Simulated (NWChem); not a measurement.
# C2H4BFO2; SMILES B(O)(O)/C=C\F

Computed with NWChem. Each level has its own optimisation; frequencies are unscaled. Brackets give each atom's bonded neighbours. One conformer.

```csv
level,r B–C (Å),r C–C (Å),r C–H [C(BCH)–H(C)] (Å),r C–F (Å),highest harmonic frequency (cm⁻¹),lowest (cm⁻¹),zero-point energy (kcal/mol),dipole (D)
Hartree-Fock/3-21G,1.581,1.310,1.076,1.376,3962,80,46.6,4.80
B3LYP/3-21G,1.576,1.327,1.089,1.397,3592,87,43.4,4.29
PBE-D3(BJ)/def2-SVP,1.581,1.343,1.104,1.358,3787,67,42.7,3.51
```
